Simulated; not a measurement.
CH4O2Si, SMILES O=C(O)[SiH3].

Geometry optimised at ωB97X-D3(BJ)/def2-SVP. One conformer was computed; it need not be the lowest.

Two levels are set side by side: PBE/def2-SVPD and CAM-B3LYP/def2-SVPD. Energy differences of separate SCF runs at the same geometry; the states with an electron removed or added have multiplicity 2 and 2. Differences are taken from unrounded values.

| quantity | CAM-B3LYP |
|---|---|
| vertical ionisation energy (eV) | 10.54 |
| vertical singlet–triplet gap (eV) | 4.41 |

Q: What does PBE give, and how far is it from CAM-B3LYP? (The exact figures need the calculation; the answer reports its results.)

A: 
```csv
quantity,PBE,PBE minus CAM-B3LYP
vertical ionisation energy (eV),10.17,-0.37
vertical singlet–triplet gap (eV),4.33,-0.08
```
